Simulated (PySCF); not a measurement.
Gas-phase reaction: AlH2Cl + Cl2 → AlHCl2 + HCl

Method: PySCF energies (xtb for GFN2) plus ideal-gas RRHO corrections (1 bar). † marks an energy on the PBE0/def2-TZVP geometry and frequencies; other levels use their own. MP2 and CCSD(T) freeze the core. 6-31G* has spherical d functions here. All species are closed-shell singlets. B3LYP is the form with VWN-RPA correlation. AlH2Cl, AlHCl2: computed as isolated molecules; such fragments, hydroxides, amides, oligomers or adducts are transient or little studied in the gas. MP2 isn't extrapolated to the basis-set limit; its ΔH°(298 K) is -368.3 kJ in def2-SVP and -352.9 kJ in def2-TZVPP. CCSD(T) isn't extrapolated to the basis-set limit; its ΔH°(298 K) is -352.2 kJ in def2-SVP and -339.1 kJ in def2-TZVPP. The harmonic model lacks anharmonicity and excited electronic states, which grow with temperature; levels with a mode under 35 cm⁻¹ are left out.

```csv
level,"ΔE electronic, kJ","ΔH°(298 K), kJ","ΔS°(298 K), J/K","ΔG°(1600 K), kJ"
B3LYP/6-31G*,-323,-319,-1,-319
CCSD(T)/def2-SVP†,-356,-352,-1,-353
CCSD(T)/def2-TZVPP†,-343,-339,-1,-340
GFN2-xTB,-229,-226,0,-228
HF/6-31G*,-354,-350,-1,-350
MP2/def2-TZVPP†,-357,-353,-1,-354
PBE/def2-SVP,-330,-325,-2,-324
PBE/def2-TZVP†,-315,-311,-1,-312
r2SCAN/def2-TZVP†,-339,-335,-1,-336
ωB97X-V/def2-TZVP†,-332,-328,-1,-330
```
ΔH° is lowest at MP2/def2-TZVPP† and highest at GFN2-xTB. No reference value is set beside these.
